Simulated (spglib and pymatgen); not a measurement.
Simulated powder pattern, Cu Kα1, λ = 1.54056 Å (kinematic, ideal powder, no thermal factors, no anomalous dispersion; the 14 strongest lines at most, above 1 %, up to 2θ = 90°):

```
2θ (°)  I/Imax (%)
------  ----------
22.23           16
28.27           26
29.84           38
30.00          100
34.73          100
36.12           57
40.40           68
51.03           33
55.11           16
55.30           33
58.46           23
67.10           19
69.82           26
70.51           15
```

Which structure gives this pattern?
A. Gd2O3, P-3m1 (No. 164), a = b = 3.7285 Å, c = 5.8941 Å, α = β = 90.00°, γ = 120.00°
B. BeTe, F-43m (No. 216), a = b = c = 5.6629 Å, α = β = γ = 90.00°
C. GdTe2, P4/nmm, origin choice 1 (No. 129), a = b = 4.4615 Å, c = 8.9743 Å, α = β = γ = 90.00°
D. TePb, Fm-3m (No. 225), a = b = c = 6.5418 Å, α = β = γ = 90.00°

C, GdTe2, P4/nmm, origin choice 1 (No. 129), a = b = 4.4615 Å, c = 8.9743 Å, α = β = γ = 90.00°

Other candidates: Gd2O3, DFT-relaxed, Materials Project mp-20470; TePb, DFT-relaxed, Materials Project mp-19717; BeTe, DFT-relaxed, Materials Project mp-252.

Coordinates from mp-1076964 of the Materials Project (computed, not measured). (spglib and pymatgen; tolerance 0.01 Å.)
